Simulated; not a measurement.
# S on Rh(111): change of the work function

Wanted: Δφ(θ) for S/Rh(111), starting from the fcc site.

Main program and level: unnamed code; plane-wave DFT, PBE, built-in PAW.

### Step 1. Starting point

The cell holds 4 atoms: 4 Rh. Its edges and angles: a = 2.687 Å, b = 2.687 Å, c = 24.582 Å, α = 90.0°, β = 90.0°, γ = 60.0°. Vacuum lies along c.

Structure file:

```cif
data_structure
_symmetry_space_group_name_H-M 'P 1'
_symmetry_Int_Tables_number 1
_cell_length_a 2.6870
_cell_length_b 2.6870
_cell_length_c 24.5818
_cell_angle_alpha 90.000
_cell_angle_beta 90.000
_cell_angle_gamma 60.000
_cell_volume 153.70
loop_
_atom_site_label
_atom_site_type_symbol
_atom_site_fract_x
_atom_site_fract_y
_atom_site_fract_z
_atom_site_occupancy
Rh1 Rh 0.00000 0.00000 0.36612 1
Rh2 Rh 0.33333 0.33333 0.45537 1
Rh3 Rh 0.66667 0.66667 0.54463 1
Rh4 Rh 0.00000 0.00000 0.63388 1
```

### Step 2. The clean slab

The bare slab comes first, as the zero from which every change is counted. The two lowest layers are held at bulk places and the upper ones relax. The dipole correction removes the false field that a one-sided slab makes across the periodic vacuum, so each face gets a flat vacuum level of its own.

The input, input.yaml:

```yaml
crystal:
  lattice:
    - [2.6870057685, 0.0, 0.0]
    - [1.3435028843, 2.3270152556, 0.0]
    - [0.0, 0.0, 24.5817930688]
  atoms:
    - { symbol: Rh, position: [0.0, 0.0, 0.3661246344] }
    - { symbol: Rh, position: [0.3333333333, 0.3333333333, 0.4553748781] }
    - { symbol: Rh, position: [0.6666666667, 0.6666666667, 0.5446251219] }
    - { symbol: Rh, position: [0.0, 0.0, 0.6338753656] }
kpoints:
  mp_grid: { grid: [12, 12, 1] }
hamiltonian:
  xc: pbe
scf:
  occupations: { method: fermi_dirac, width: 0.1 }
  convergence: { dr2_threshold: 1.0e-08 }
efield:
  axis: 3
  dipole_correction: true
  ramp_position: 0.97
  ramp_width: 0.06
relax:
  f_tol: 0.02
  max_steps: 60
  constraints: [{ sites: [0, 1] }]
output:
  write_potential: true
  write_density: true
  volumetric_format: npy
```

Command:

```bash
dft run input.yaml --threads 4 --pin off --max-ram 6144MiB --backend cpu --events-out ev --progress --plain --runs-dir out
```

Numbers of over 12 decimals in the logs are rounded to 6 here.

Log:

```text
Engine: dft, aarch64-unknown-linux-gnu
Pseudopotentials: kind: paw
Pseudopotential: Rh, paw, valence charge 17, recommended cutoff 420 eV (normal), Rh.paw
Functional definition: PBE
  parameter kappa = 0.804
  parameter beta = 0.066725
  exchange = pbe_x(kappa = kappa, mu = beta*pi^2/3)
  correlation = pbe_c(beta = beta)
Crystal: 4 atoms, lattice volume = 153.703 Å³
Basis set: ecut = 420 eV, 3065 PW (Γ), exchange–correlation on 36×36×360 points (8 copies of the dense FFT grid, shifted against one another)
Bands: 41, of which v1, the nominal top of the filled ones, is band 34 counted from 1 (33 counted from 0)
Symmetry: 6 space group operations
k-points: 19 of 144 (time reversal used)
Non-local potential: Rh, projectors of the file, l = 0: 3, l = 1: 2, l = 2: 2, l = 3: 1
PAW form: soft (Blöchl's): semilocal exchange-correlation on the pseudo side does not see the compensation charge
PAW one-centre angular grid: Rh, 590 points (default); XC on 64 Gauss nodes
Initial density: superposition of atomic densities (neutral atoms: chi_scale 0, normalization atom), corrected by the library's trained network
Initial wavefunctions: pseudopotential atomic-orbital guess
Functional: x = pbe(κ = 0.804, μ = 0.219515), c = pbe(β = 0.066725)
SCF iter   1: F=—  HF=-25610.048058 eV  |F-HF|=—  |Δ(HF+E_count)|=         —  Δρ=3.00e-3  dr2=7.23e-3  ethr=1.77e-3  p=-0.000 e·Å  D=-1.92e-14 V/Å  ΔV_dip=0.00 eV  dr2_dipole=1.99e-7  V_vac-E_F(+/−)=4.98/4.98 eV  ⟨swp⟩=8.3  Hψ=3723  notcnv=0  defer=3
efield: sawtooth ramp at fractional position 0.9700 (set: `efield.ramp_position`, or a place that a band, a saddle search or an elastic batch's reference lends), width 0.0600; the density the first Hamiltonian is built on has a dipole p = -0.000 e·Å; the dipole correction subtracts the counter field D = -1.92e-14 V/Å, which shifts the + side's vacuum level by +0.00 eV against the − side's; the planar-averaged density in the ramp window peaks in size at 3.7e-6 e/Å³
preconditioner: auto → LDOS  [metal: Δε(μ)=0.005 eV  Ē_g=5.586 eV  σ=0.100 eV  W_gap=0.01  n_scr=18 (ndim 8)  ℏωp=18.0 eV  f_vac=0.588  D(μ)=6.30/eV (n_scr^D=38)  β→1.0]
SCF iter   2: F=—  HF=-25610.050255 eV  |F-HF|=—  |Δ(HF+E_count)|=   2.20e-3  Δρ=1.42e-3  dr2=2.83e-3  ethr=1.06e-5  p=0.000 e·Å  D=2.16e-5 V/Å  ΔV_dip=-0.00 eV  dr2_dipole=2.84e-7  V_vac-E_F(+/−)=5.18/5.18 eV  ⟨swp⟩=3.2  Hψ=1977  notcnv=0  defer=5
SCF iter   3: F=—  HF=-25610.049790 eV  |F-HF|=—  |Δ(HF+E_count)|=   4.66e-4  Δρ=6.39e-4  dr2=1.01e-3  ethr=4.16e-6  p=0.000 e·Å  D=7.89e-6 V/Å  ΔV_dip=-0.00 eV  dr2_dipole=2.56e-8  V_vac-E_F(+/−)=5.16/5.16 eV  ⟨swp⟩=3.1  Hψ=1662  notcnv=0  defer=5
SCF iter   4: F=—  HF=-25610.049607 eV  |F-HF|=—  |Δ(HF+E_count)|=   1.82e-4  Δρ=2.42e-4  dr2=8.22e-5  ethr=1.49e-6  p=0.000 e·Å  D=4.71e-6 V/Å  ΔV_dip=-0.00 eV  dr2_dipole=6.13e-10  V_vac-E_F(+/−)=5.17/5.17 eV  ⟨swp⟩=2.0  Hψ=1119  notcnv=0  defer=5
SCF iter   5: F=—  HF=-25610.049591 eV  |F-HF|=—  |Δ(HF+E_count)|=   1.68e-5  Δρ=6.97e-5  dr2=8.06e-6  ethr=1.21e-7  p=0.000 e·Å  D=3.22e-6 V/Å  ΔV_dip=-0.00 eV  dr2_dipole=2.45e-10  V_vac-E_F(+/−)=5.17/5.17 eV  ⟨swp⟩=2.5  Hψ=1423  notcnv=0  defer=5
SCF iter   6: F=—  HF=-25610.049590 eV  |F-HF|=—  |Δ(HF+E_count)|=   6.64e-7  Δρ=1.34e-5  dr2=5.18e-7  ethr=1.18e-8  p=0.000 e·Å  D=1.21e-6 V/Å  ΔV_dip=-0.00 eV  dr2_dipole=9.29e-12  V_vac-E_F(+/−)=5.17/5.17 eV  ⟨swp⟩=2.1  Hψ=1270  notcnv=0  defer=5
SCF iter   7: F=—  HF=-25610.049590 eV  |F-HF|=—  |Δ(HF+E_count)|=   2.79e-7  Δρ=5.14e-6  dr2=1.23e-7  ethr=7.62e-10  p=0.000 e·Å  D=5.79e-7 V/Å  ΔV_dip=-0.00 eV  dr2_dipole=1.73e-12  V_vac-E_F(+/−)=5.17/5.17 eV  ⟨swp⟩=3.3  Hψ=1732  notcnv=0  defer=5
SCF iter   8: F=—  HF=-25610.049590 eV  |F-HF|=—  |Δ(HF+E_count)|=   5.12e-8  Δρ=1.84e-6  dr2=1.43e-8  ethr=1.82e-10  p=0.000 e·Å  D=2.16e-7 V/Å  ΔV_dip=-0.00 eV  dr2_dipole=2.19e-13  V_vac-E_F(+/−)=5.17/5.17 eV  ⟨swp⟩=2.2  Hψ=975  notcnv=0  defer=5
SCF iter   9: F=-25610.049590 eV  HF=-25610.049590 eV  |F-HF|=2.91e-9  |Δ(HF+E_count)|=   5.47e-9  Δρ=5.56e-7  dr2=7.73e-10  ethr=1.47e-11  p=0.000 e·Å  D=8.59e-8 V/Å  ΔV_dip=-0.00 eV  dr2_dipole=7.15e-13  V_vac-E_F(+/−)=5.17/5.17 eV  ⟨swp⟩=9.8  Hψ=5462  notcnv=0
SCF 1 converged in 9 iterations: F = -25610.049590 eV  dr2 = 7.73e-10
  greatest PAW one-centre occupation: 1.000 electrons in one spin orbital (limit 2), on the Rh atom at site 2 (counted from 0), in its partial waves of l = 0
relax step   1: F+E_penalty+E_count = -25610.04959025 eV  Δ(F+E_penalty+E_count) = +0.000e0 eV  max|allowed force component| = 3.499e-2 eV/Å  Δτ_max = 0.0000 Å  (9 SCF iters, accepted)
Initial density: handed on by an earlier stage of this run
Initial wavefunctions: those handed on with the density
iter 1 solved again at ethr=2.02e-5 eV; its pass at ethr=3.10e-3 eV (dr2=1.37e-2 eV) is discarded
SCF iter   1: F=—  HF=-25610.049956 eV  |F-HF|=—  |Δ(HF+E_count)|=         —  Δρ=1.41e-3  dr2=1.32e-2  ethr=2.02e-5  p=-0.000 e·Å  D=-1.72e-8 V/Å  ΔV_dip=0.00 eV  dr2_dipole=4.55e-3  V_vac-E_F(+/−)=5.17/5.17 eV  ⟨swp⟩=1.3  Hψ=2099  notcnv=0  defer=5
efield: sawtooth ramp at fractional position 0.9700 (set: `efield.ramp_position`, or a place that a band, a saddle search or an elastic batch's reference lends), width 0.0600; the density the first Hamiltonian is built on has a dipole p = -0.000 e·Å; the dipole correction subtracts the counter field D = -1.72e-8 V/Å, which shifts the + side's vacuum level by +0.00 eV against the − side's; the planar-averaged density in the ramp window peaks in size at 1.1e-6 e/Å³
preconditioner: auto → LDOS  [metal: Δε(μ)=0.011 eV  Ē_g=5.583 eV  σ=0.100 eV  W_gap=0.03  n_scr=18 (ndim 8)  ℏωp=18.0 eV  f_vac=0.589  D(μ)=6.28/eV (n_scr^D=38)  β→1.0]
SCF iter   2: F=—  HF=-25610.049812 eV  |F-HF|=—  |Δ(HF+E_count)|=   1.45e-4  Δρ=5.73e-4  dr2=4.48e-4  ethr=1.95e-5  p=-0.000 e·Å  D=-7.30e-5 V/Å  ΔV_dip=0.00 eV  dr2_dipole=6.02e-5  V_vac-E_F(+/−)=5.17/5.17 eV  ⟨swp⟩=1.3  Hψ=785  notcnv=0  defer=5
SCF iter   3: F=—  HF=-25610.049720 eV  |F-HF|=—  |Δ(HF+E_count)|=   9.20e-5  Δρ=3.44e-4  dr2=2.78e-4  ethr=6.58e-7  p=0.000 e·Å  D=3.36e-4 V/Å  ΔV_dip=-0.01 eV  dr2_dipole=5.68e-5  V_vac-E_F(+/−)=5.16/5.17 eV  ⟨swp⟩=3.8  Hψ=1937  notcnv=0  defer=5
SCF iter   4: F=—  HF=-25610.049680 eV  |F-HF|=—  |Δ(HF+E_count)|=   4.00e-5  Δρ=4.06e-5  dr2=4.97e-6  ethr=4.09e-7  p=0.000 e·Å  D=1.14e-4 V/Å  ΔV_dip=-0.00 eV  dr2_dipole=1.06e-8  V_vac-E_F(+/−)=5.17/5.17 eV  ⟨swp⟩=2.0  Hψ=1120  notcnv=0  defer=5
SCF iter   5: F=—  HF=-25610.049673 eV  |F-HF|=—  |Δ(HF+E_count)|=   6.23e-6  Δρ=1.60e-5  dr2=7.23e-7  ethr=7.30e-9  p=0.000 e·Å  D=1.16e-4 V/Å  ΔV_dip=-0.00 eV  dr2_dipole=1.40e-8  V_vac-E_F(+/−)=5.17/5.17 eV  ⟨swp⟩=3.6  Hψ=1778  notcnv=0  defer=5
SCF iter   6: F=—  HF=-25610.049674 eV  |F-HF|=—  |Δ(HF+E_count)|=   4.90e-7  Δρ=5.88e-6  dr2=1.11e-7  ethr=1.06e-9  p=0.000 e·Å  D=1.19e-4 V/Å  ΔV_dip=-0.00 eV  dr2_dipole=8.70e-9  V_vac-E_F(+/−)=5.17/5.17 eV  ⟨swp⟩=2.1  Hψ=1053  notcnv=0  defer=5
SCF iter   7: F=-25610.049674 eV  HF=-25610.049674 eV  |F-HF|=3.74e-8  |Δ(HF+E_count)|=   1.26e-7  Δρ=1.67e-6  dr2=5.94e-9  ethr=1.47e-11  p=0.000 e·Å  D=1.18e-4 V/Å  ΔV_dip=-0.00 eV  dr2_dipole=2.05e-11  V_vac-E_F(+/−)=5.17/5.17 eV  ⟨swp⟩=8.8  Hψ=6148  notcnv=0
SCF 2 converged in 7 iterations: F = -25610.049674 eV  dr2 = 5.94e-9
relax step   2: F+E_penalty+E_count = -25610.04967410 eV  Δ(F+E_penalty+E_count) = -8.384e-5 eV  max|allowed force component| = 2.244e-2 eV/Å  Δτ_max = 0.0127 Å  (7 SCF iters, accepted)
SCF iter   1: F=—  HF=-25610.049763 eV  |F-HF|=—  |Δ(HF+E_count)|=         —  Δρ=5.17e-4  dr2=1.81e-3  ethr=2.64e-5  p=0.000 e·Å  D=1.18e-4 V/Å  ΔV_dip=-0.00 eV  dr2_dipole=6.21e-4  V_vac-E_F(+/−)=5.17/5.17 eV  ⟨swp⟩=2.1  Hψ=1238  notcnv=0  defer=5
efield: sawtooth ramp at fractional position 0.9700 (set: `efield.ramp_position`, or a place that a band, a saddle search or an elastic batch's reference lends), width 0.0600; the density the first Hamiltonian is built on has a dipole p = 0.000 e·Å; the dipole correction subtracts the counter field D = 1.18e-4 V/Å, which shifts the + side's vacuum level by -0.00 eV against the − side's; the planar-averaged density in the ramp window peaks in size at 9.0e-7 e/Å³
preconditioner: auto → LDOS  [metal: Δε(μ)=0.011 eV  Ē_g=5.578 eV  σ=0.100 eV  W_gap=0.03  n_scr=18 (ndim 8)  ℏωp=18.0 eV  f_vac=0.589  D(μ)=6.28/eV (n_scr^D=38)  β→1.0]
SCF iter   2: F=—  HF=-25610.049743 eV  |F-HF|=—  |Δ(HF+E_count)|=   2.08e-5  Δρ=1.96e-4  dr2=5.12e-5  ethr=2.66e-6  p=0.000 e·Å  D=1.57e-4 V/Å  ΔV_dip=-0.00 eV  dr2_dipole=7.88e-6  V_vac-E_F(+/−)=5.17/5.17 eV  ⟨swp⟩=1.2  Hψ=936  notcnv=0  defer=5
SCF iter   3: F=—  HF=-25610.049729 eV  |F-HF|=—  |Δ(HF+E_count)|=   1.37e-5  Δρ=1.13e-4  dr2=3.33e-5  ethr=7.53e-8  p=0.000 e·Å  D=2.72e-6 V/Å  ΔV_dip=-0.00 eV  dr2_dipole=7.51e-6  V_vac-E_F(+/−)=5.17/5.17 eV  ⟨swp⟩=3.4  Hψ=1737  notcnv=0  defer=5
SCF iter   4: F=—  HF=-25610.049724 eV  |F-HF|=—  |Δ(HF+E_count)|=   4.52e-6  Δρ=1.39e-5  dr2=6.45e-7  ethr=4.89e-8  p=0.000 e·Å  D=7.60e-5 V/Å  ΔV_dip=-0.00 eV  dr2_dipole=1.24e-8  V_vac-E_F(+/−)=5.17/5.17 eV  ⟨swp⟩=2.0  Hψ=1111  notcnv=0  defer=5
SCF iter   5: F=—  HF=-25610.049722 eV  |F-HF|=—  |Δ(HF+E_count)|=   2.95e-6  Δρ=5.64e-6  dr2=9.33e-8  ethr=9.48e-10  p=0.000 e·Å  D=7.48e-5 V/Å  ΔV_dip=-0.00 eV  dr2_dipole=3.73e-9  V_vac-E_F(+/−)=5.17/5.17 eV  ⟨swp⟩=3.6  Hψ=1645  notcnv=0  defer=5
SCF iter   6: F=—  HF=-25610.049722 eV  |F-HF|=—  |Δ(HF+E_count)|=   1.30e-7  Δρ=1.95e-6  dr2=1.17e-8  ethr=1.37e-10  p=0.000 e·Å  D=7.30e-5 V/Å  ΔV_dip=-0.00 eV  dr2_dipole=7.61e-10  V_vac-E_F(+/−)=5.17/5.17 eV  ⟨swp⟩=2.2  Hψ=1093  notcnv=0  defer=5
SCF iter   7: F=-25610.049722 eV  HF=-25610.049722 eV  |F-HF|=9.63e-9  |Δ(HF+E_count)|=   1.96e-8  Δρ=6.17e-7  dr2=1.05e-9  ethr=1.47e-11  p=0.000 e·Å  D=7.30e-5 V/Å  ΔV_dip=-0.00 eV  dr2_dipole=6.42e-13  V_vac-E_F(+/−)=5.17/5.17 eV  ⟨swp⟩=9.8  Hψ=5444  notcnv=0
SCF 3 converged in 7 iterations: F = -25610.049722 eV  dr2 = 1.05e-9
relax step   3: F+E_penalty+E_count = -25610.04972167 eV  Δ(F+E_penalty+E_count) = -4.757e-5 eV  max|allowed force component| = 3.975e-4 eV/Å  Δτ_max = 0.0047 Å  (7 SCF iters, accepted)
NSCF: frozen V_eff on 19 k-points
the band table was solved once a step of the walk had ended and its energy, with any forces and stress, was formed, with the checks that follow a solve (3909 applications of the Hamiltonian). They found nothing against the state; the energy, forces and stress were not computed again (output.eigenvalues in the input reference)
WARN: The output density's exchange-correlation potential varies sharply where the density is thin. Do not read a vacuum level from v_tot or v_xc, or from such a field of the output density. On a cell that repeats whose density bears no net charge and no dipole along the vacuum's axis use v_es (v_loc + v_h of the components); under efield.dipole_correction with no amplitude use v_es + v_field, which holds any externa [...]
SCF converged after 7 iterations
Free energy (F): -25610.049722 eV
Harris-Foulkes:  -25610.049722 eV  (|F-HF|=9.63e-9)
Internal energy: -25609.837670 eV  (E = F + TS)
E sigma→0 (E₀):  -25609.943696 eV
Entropy (-TS):   -0.212052 eV (-53.013 meV/atom)
Fermi energy:    4.706112 eV
Dipole field:    D = 0.000072 V/Å  (p = 0.000061 e·Å, saw-weighted, corrected)
Work function:   Φ+ = 5.1674 eV   Φ− = 5.1692 eV
Levels:          The Fermi level and band energies are counted from a zero that moves with the ramp; work functions are not
--- Per-component energies (eV) ---
  E_band       = -1526.571688
  E_kinetic    = 2290.090185
  E_local      = -122491.003598  (includes V_loc(G=0)·N_el)
  E_nonlocal   = 1421.302643
  E_hartree    = 59724.727791
  E_xc         = -884.908045
  E_vxc        = -1110.509521  (∫ρ·V_xc dr)
  E_paw        = -14348.611587  (= ΣΔE_a)
  E_vpaw       = -1085.912723  (= ΣTr[D̂ρ^β])
  E_aug_tail   = 0.003404  (compensation charges beyond the density's cutoff)
  E_efield     = 0.000000  (sawtooth field / dipole correction)
  E_vefield    = 0.000014  (∫n·V_field dr)
  E_ewald      = 48678.561538
  E_smearing   = -0.212052  (= −TS)
  E_closure    = -0.000000  (closes the sum)
  Σ components = -25610.049722   (vs F -25610.049722, Δ=0.00e0)
--- Forces (eV/Å), atoms counted from 1 ---
  atom   1  Rh    -0.00000000     0.00000000     0.03097946
  atom   2  Rh    -0.00000000    -0.00000000    -0.03084720
  atom   3  Rh    -0.00000000     0.00000000    -0.00039750
  atom   4  Rh     0.00000000    -0.00000000     0.00027289
  max |Σ_I F_I| component: 7.64e-6 eV/Å
--- Band table (eV; the first three rows and the last of 19) ---
  k-point 0: bands = [... 30 lower, 2.7526, 3.6994, 3.6994, 3.9980, 3.9980, 4.7099, 4.7099, 4.8205, ... 3 higher]
  k-point 1: bands = [... 30 lower, 2.5536, 3.5756, 3.5774, 3.8488, 4.0260, 4.1381, 4.5315, 4.7073, ... 3 higher]
  k-point 2: bands = [... 30 lower, 2.9651, 3.0842, 3.3252, 3.5013, 3.8110, 4.0323, 4.6964, 5.0882, ... 3 higher]
  k-point 18: bands = [... 30 lower, 3.6443, 3.6486, 4.5244, 4.8653, 4.9521, 4.9529, 11.6585, 11.8523, ... 3 higher]
--- Relaxed structure (3 steps of the walk, 3 accepted, 0 SCFs on fresh bases) ---
  F+E_penalty+E_count = -25610.04972167 eV   max|allowed force component| = 3.975e-4 eV/Å
  atoms:
    - { symbol: Rh, position: [0.0, 0.0, 0.3661246344] }
    - { symbol: Rh, position: [0.333333, 0.333333, 0.455375] }
    - { symbol: Rh, position: [0.666667, 0.666667, 0.544472] }
    - { symbol: Rh, position: [0, 0, 0.633551] }
```

Run time: 9.8 s. Hardware: 4 threads of Arm Neoverse V1, shared host; peak memory 0.46 GiB; 38 s of CPU time.

The steps of the relaxation:

```csv
step,energy less that of the first step (eV),largest force component (eV/Å)
1,0.0000,0.0350
2,-0.0001,0.0224
3,-0.0001,0.0004
```

Forces are held to the 6 operations that the run works with; a distortion that breaks them can't arise in this run.

The relaxed structure:

```xyz
4
Lattice="2.6870 0.0000 0.0000 1.3435 2.3270 0.0000 0.0000 0.0000 24.5818" Properties=species:S:1:pos:R:3
Rh    0.0000    0.0000    9.0000
Rh    1.3435    0.7757   11.1939
Rh    2.6870    1.5513   13.3841
Rh    0.0000    0.0000   15.5738
```

Numbers from this step:

- energy at zero smearing: -25609.9437 eV
- work function, upper face: 5.167 eV
- dipole along the normal: 6.10e-5 e·Å

Running mean over 2.194 Å of the planar mean; the ramp of the sawtooth is left out. The electron's electrostatic potential energy less the Fermi level by z:

```csv
z (Å),electron's electrostatic potential energy less the Fermi level (eV)
3.5,5.17
4.0,5.17
4.5,5.17
5.0,5.16
5.5,5.15
6.0,5.10
6.5,4.90
7.0,4.16
7.5,0.989
8.0,-5.57
8.5,-11.0
9.0,-12.7
9.5,-13.0
10.0,-13.1
10.5,-13.1
11.0,-13.2
11.5,-13.3
12.0,-13.3
12.5,-13.3
13.0,-13.3
13.5,-13.2
14.0,-13.2
14.5,-13.1
15.0,-13.0
15.5,-12.8
16.0,-11.5
16.5,-6.58
17.0,0.143
17.5,3.93
18.0,4.85
18.5,5.08
19.0,5.14
19.5,5.16
20.0,5.17
20.5,5.17
21.0,5.17
21.5,5.17
```

The relaxation took 3 steps and lowered the energy by 1.3e-4 eV; the largest force on the free atoms ends at 4.0e-4 eV/Å.

The work function of the upper face is 5.17 eV.

(Part 1 of 3 ends here.)

[Logs are printed without paths, hosts, clocks, repeated set-up lines and the standing remarks that a program may print on its own settings, such as how far it seeks lower states.]

[Hosts, paths, dates, database ids (printed as entryN), source tags and the programs' standing remarks are cut or masked in the printed files.]

[Maps of the electrostatic potential energy from the program leave out the sawtooth potential of an applied field or a dipole correction, so their vacuum need not be flat; planar profiles and work functions include it.]
